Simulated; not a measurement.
terbium atom (Tb), sextet (core potentials on Tb); R2SCAN/def2-SV(P).

Input for the program:
Input for the program:
```yaml
crystal:
  periodic: [false, false, false]
  atoms:
    - {symbol: Tb, position_ang: [0.00000000, 0.00000000, 0.00000000]}
basis:
  gaussian:
    orbitals: def2-SV_P_.json
    fitting: {mean_field: cc-pVTZ-JKFIT}
hamiltonian:
  xc: r2scan
magnetization: {spin_polarized: true, initial_magnetization: 5}
```
The basis file holds def2-SV(P) in the JSON format of the Basis Set Exchange.

The log (banner, timings and long lists left out):

```
Functional definition: r2SCAN
basis functions trapped inside cores are left out: 1
Error: cc-pvtz-jkfit.bse: the basis set cc-pVTZ-JKFIT has no functions for Tb
```

The program refused the input.
